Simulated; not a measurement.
Diatomic NaMg, multiplicity 2 (lowest of 2S+1 = 2, 4 at CCSD(T)/def2-TZVPP on PBE0 minima; our sources give no spin for the ground state, which may be another).

D_e counts from the fitted minimum to each atom's lowest state at the same level, without counterpoise.

Programs: an electronic-structure code (Gaussian basis) for Hartree–Fock, density functionals and correlated methods.

One of these levels gives 4.54 kcal/mol for the bond energy D_e. Which one is it?
A) PBE0/def2-TZVPP
B) SVWN5/def2-TZVPP
C) PBE/def2-TZVPP
D) BHLYP/def2-TZVPP

A, PBE0/def2-TZVPP. The others give 6.57 (SVWN5/def2-TZVPP), 5.28 (PBE/def2-TZVPP), 1.93 (BHLYP/def2-TZVPP)

The program is a code for electronic structure.
